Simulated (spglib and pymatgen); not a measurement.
Consider the following.

```xyz
18
Lattice="7.4995 0.0000 0.0000 0.0000 7.4995 0.0000 0.0000 0.0000 10.3862" Properties=species:S:1:pos:R:3 pbc="T T T"
Rb     3.7498     0.0000     8.1681
Rb     3.7498     0.0000     2.2181
Rb     0.0000     3.7498     8.1681
Rb     0.0000     3.7498     2.2181
Tl     0.0000     0.0000     0.0000
Sb     3.7498     3.7498     5.1931
Cl     0.0000     0.0000     7.7771
Cl     0.0000     0.0000     2.6091
Cl     3.7498     3.7498     2.7665
Cl     3.7498     3.7498     7.6197
Cl     5.4594     5.4594     5.1931
Cl     2.0401     2.0401     5.1931
Cl     2.0401     5.4594     5.1931
Cl     5.4594     2.0401     5.1931
Cl     1.8699     1.8699     0.0000
Cl     5.6297     5.6297     0.0000
Cl     5.6297     1.8699     0.0000
Cl     1.8699     5.6297     0.0000
```

Reduce this cell to its standard setting and name the space group.

Tetragonal, point group 4/mmm, Pearson symbol tP18; the primitive cell holds 18 atoms. Sites, in one of the equivalent choices of origin:

Space group P4/mmm (No. 123); a = b = 7.4995 Å, c = 10.3862 Å, α = β = γ = 90.00°

```tsv
atom	site	symmetry	x	y	z
Rb	4i	2mm.	0.0000	0.5000	0.2136
Tl	1a	4/mmm	0.0000	0.0000	0.0000
Sb	1d	4/mmm	0.5000	0.5000	0.5000
Cl	2g	4mm	0.0000	0.0000	0.2512
Cl	2h	4mm	0.5000	0.5000	0.2664
Cl	4k	m.2m	0.2720	0.2720	0.5000
Cl	4j	m.2m	0.2493	0.2493	0.0000
```

Structure: Materials Project mp-1219616, relaxed with DFT. Analysis: spglib and pymatgen, 0.01 Å.
